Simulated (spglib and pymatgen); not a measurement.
## CeSnPd structure problem

Space group P-62m (No. 189); a = 7.564 Å, b = 7.564 Å, c = 4.153 Å, α = 90.00°, β = 90.00°, γ = 120.00°

```
atom  site  symmetry       x       y       z
----  ----  --------  ------  ------  ------
Ce      3f       m2m  0.0000  0.5865  0.0000
Sn      3g       m2m  0.7492  0.7492  0.5000
Pd      2d      -6..  0.3333  0.6667  0.5000
Pd      1a      -62m  0.0000  0.0000  0.0000
```

Question: List the strongest reflections for Cu Kα radiation (λ = 1.54184 Å).

Answer: Simulated powder pattern, Cu Kα, λ = 1.54184 Å (kinematic, ideal powder, no thermal factors, no anomalous dispersion; the 30 strongest lines at most, above 1 %, up to 2θ = 90°):

```tsv
2θ (°)	d (Å)	I/Imax (%)	hkl
27.23	3.275	5.5	(2 0 -2 0)
32.01	2.796	96	(1 1 -2 1)
34.89	2.572	100	(2 0 -2 1)
36.29	2.476	51	(2 1 -3 0)
41.35	2.183	31	(3 0 -3 0)
42.51	2.127	28	(2 1 -3 1)
43.59	2.076	29	(0002)
48.12	1.891	4.4	(2 2 -4 0)
50.22	1.817	10	(3 1 -4 0)
55.18	1.664	16	(3 1 -4 1)
56.17	1.638	3.9	(4 0 -4 0)
57.97	1.591	26	(2 1 -3 2)
61.64	1.505	18	(3 0 -3 2)
65.28	1.429	6.2	(4 1 -5 0)
66.13	1.413	30	(3 2 -5 1)
68.64	1.367	8.1	(3 1 -4 2)
69.55	1.352	6.7	(4 1 -5 1)
72.10	1.310	4.0	(5 0 -5 0)
72.75	1.300	8.7	(1 1 -2 3)
73.68	1.286	3.4	(4 0 -4 2)
74.40	1.275	10	(2 0 -2 3)
75.40	1.261	3.5	(3 3 -6 0)
76.20	1.249	6.6	(5 0 -5 1)
77.04	1.238	3.7	(4 2 -6 0)
79.30	1.208	4.1	(2 1 -3 3)
81.06	1.186	4.4	(4 2 -6 1)
81.81	1.177	6.5	(4 1 -5 2)
85.85	1.132	6.8	(5 1 -6 1)
88.18	1.108	5.0	(5 0 -5 2)
88.88	1.101	4.4	(3 1 -4 3)
```

Coordinates from mp-19766 of the Materials Project (computed, not measured). (spglib and pymatgen; tolerance 0.01 Å.)
